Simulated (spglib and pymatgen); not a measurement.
Input:

```cif
data_Au4Y8
_chemical_formula_sum 'Y8 Au4'
_space_group_name_H-M_alt 'P 1'
_space_group_IT_number 1
_cell_length_a 7.15751
_cell_length_b 4.97662
_cell_length_c 8.91180
_cell_angle_alpha 90.000
_cell_angle_beta 90.000
_cell_angle_gamma 90.000
loop_
_space_group_symop_operation_xyz
  'x, y, z'
loop_
_atom_site_label
_atom_site_type_symbol
_atom_site_fract_x
_atom_site_fract_y
_atom_site_fract_z
_atom_site_occupancy
Y1 Y 0.14579 0.25000 0.08354 1
Y2 Y 0.85421 0.75000 0.91646 1
Y3 Y 0.35421 0.75000 0.58354 1
Y4 Y 0.64579 0.25000 0.41646 1
Y5 Y 0.48727 0.75000 0.17393 1
Y6 Y 0.51273 0.25000 0.82607 1
Y7 Y 0.01273 0.25000 0.67393 1
Y8 Y 0.98727 0.75000 0.32607 1
Au1 Au 0.74291 0.25000 0.09604 1
Au2 Au 0.25709 0.75000 0.90396 1
Au3 Au 0.75709 0.75000 0.59604 1
Au4 Au 0.24291 0.25000 0.40396 1
```

Question: What is the symmetry of this crystal? Give space group, standard cell and sites.

Answer: Orthorhombic, point group mmm, Pearson symbol oP12; the primitive cell holds 12 atoms. Sites, in one of the equivalent choices of origin:

Space group Pnma (No. 62); a = 7.158 Å, b = 4.977 Å, c = 8.912 Å, α = 90.00°, β = 90.00°, γ = 90.00°

```tsv
atom	site	symmetry	x	y	z
Y	4c	.m.	0.1458	0.2500	0.0835
Y	4c	.m.	0.0127	0.2500	0.6739
Au	4c	.m.	0.2429	0.2500	0.4040
```

Structure: Materials Project mp-979911, relaxed with DFT. By spglib and pymatgen, symprec 0.01 Å.
